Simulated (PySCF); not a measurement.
Gas-phase reaction: SiF(OH)3 + SiHF3 + 5 O → 2 SiO2 + 4 HOF

Method: PySCF energies (xtb for GFN2) plus ideal-gas RRHO corrections (1 bar). † marks an energy on the PBE0/def2-TZVP geometry and frequencies; other levels use their own. MP2 freezes the core. Open shells (unrestricted): O (multiplicity 3, electronic degeneracy 9); the rest are closed-shell singlets. GFN2 has no spin-polarisation term. Spin-orbit splitting is ignored; it lowers the true energy and changes the entropy of O. No R ln 2 is added for the mirror-image form of SiF(OH)3. SiF(OH)3: computed as isolated molecules; such fragments, hydroxides, amides, oligomers or adducts are transient or little studied in the gas. MP2 isn't extrapolated to the basis-set limit; its ΔH°(298 K) is 518.3 kJ in def2-SVP and 432.3 kJ in def2-TZVPP. The harmonic model lacks anharmonicity and excited electronic states, which grow with temperature; levels with a mode under 35 cm⁻¹ are left out. Internal rotation in SiF(OH)3 is treated as a harmonic vibration of one conformer, which makes the entropy rough. Warning, point group unlike the PBE0 one: SiF(OH)3 (PBE/def2-SVP).

```
level               ΔE electronic, kJ  ΔH°(298 K), kJ  ΔS°(298 K), J/K  ΔG°(1400 K), kJ
------------------  -----------------  --------------  ---------------  ---------------
GFN2-xTB                        -2186           -2173              -59            -2032
HF/def2-TZVP†                    1794            1809              -47             1928
M06-2X/def2-TZVP†                 534             548              -47              668
MP2/def2-SVP†                     504             518              -47              638
MP2/def2-TZVPP†                   418             432              -47              552
PBE/def2-SVP                       79              90              -61              228
PBE0/def2-QZVP†                   462             477              -47              596
PBE0/def2-SVP†                    444             459              -47              579
ωB97X-V/def2-TZVP†                455             469              -47              589
```
ΔH° is lowest at GFN2-xTB and highest at HF/def2-TZVP†. No reference value is set beside these.
